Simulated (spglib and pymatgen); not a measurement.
```cif
data_Co2Mo2P4
_chemical_formula_sum 'Co2 Mo2 P4'
_space_group_name_H-M_alt 'P63/mmc'
_space_group_IT_number 194
_space_group_name_Hall '-P 6c 2c'
_cell_length_a 3.29414
_cell_length_b 3.29414
_cell_length_c 11.10635
_cell_angle_alpha 90.000
_cell_angle_beta 90.000
_cell_angle_gamma 120.000
loop_
_atom_site_label
_atom_site_type_symbol
_atom_site_symmetry_multiplicity
_atom_site_Wyckoff_symbol
_atom_site_fract_x
_atom_site_fract_y
_atom_site_fract_z
_atom_site_occupancy
Co1 Co 2 a 0.00000 0.00000 0.00000 1
Mo1 Mo 2 b 0.00000 0.00000 0.25000 1
P1 P 4 f 0.33333 0.66667 0.10881 1
```

### Question
Which lines does a powder of this crystal give with neutron radiation (λ = 1.5401 Å)?

### Answer
Simulated powder pattern, neutron, λ = 1.5401 Å (kinematic, ideal powder, no thermal factors, coherent scattering alone; the 30 strongest lines at most, above 1 %, up to 2θ = 90°):

| 2θ (°) | I/Imax (%) | hkl |
|---|---|---|
| 15.94 | 2.9 | (0002) |
| 31.32 | 8.4 | (1 0 -1 0) |
| 32.36 | 30 | (1 0 -1 1) |
| 35.33 | 22 | (1 0 -1 2) |
| 39.85 | 41 | (1 0 -1 3) |
| 45.54 | 100 | (1 0 -1 4) |
| 49.17 | 7.7 | (0006) |
| 52.13 | 2.4 | (1 0 -1 5) |
| 55.75 | 70 | (1 1 -2 0) |
| 58.37 | 1.6 | (1 1 -2 2) |
| 65.35 | 2.4 | (2 0 -2 0) |
| 65.95 | 9.0 | (2 0 -2 1) |
| 67.38 | 12 | (0008) |
| 67.47 | 22 | (1 0 -1 7) |
| 67.75 | 7.7 | (2 0 -2 2) |
| 70.70 | 16 | (2 0 -2 3) |
| 74.73 | 47 | (2 0 -2 4) |
| 76.18 | 7.7 | (1 0 -1 8) |
| 77.48 | 24 | (1 1 -2 6) |
| 79.82 | 1.3 | (2 0 -2 5) |

Coordinates from mp-1025557 of the Materials Project (computed, not measured). Analysis: spglib and pymatgen, 0.01 Å.
